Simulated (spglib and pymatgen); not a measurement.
```
CELL_PARAMETERS angstrom
      4.26484     0.00000     0.00000
      0.00000     4.26484     0.00000
      0.00000     0.00000    14.16154
ATOMIC_POSITIONS crystal
  Ca 0.50000 0.50000 0.00000
  La 0.00000 0.00000 0.50000
  La 0.50000 0.00000 0.75075
  La 0.00000 0.50000 0.24925
  Si 0.00000 0.00000 0.91652
  Si 0.00000 0.00000 0.08348
  Si 0.50000 0.50000 0.41547
  Si 0.50000 0.50000 0.58453
  Si 0.00000 0.50000 0.83526
  Si 0.50000 0.00000 0.16474
  Si 0.50000 0.00000 0.33377
  Si 0.00000 0.50000 0.66623
```

### Question
Give the reciprocal lattice vectors (with 2π) and the volume of the Brillouin zone.

### Answer
rows in 1/Å:
```
1.4733  0.0000  0.0000
0.0000  1.4733  0.0000
0.0000  0.0000  0.4437
```

Zone volume 0.9630 Å⁻³.

### Question
Reduce the Γ-centred 10×10×3 Monkhorst–Pack mesh by symmetry and time reversal: how many points are left?

### Answer
42 of 300.

Coordinates from mp-1227076 of the Materials Project (computed, not measured). Worked out with spglib and pymatgen to 0.01 Å.
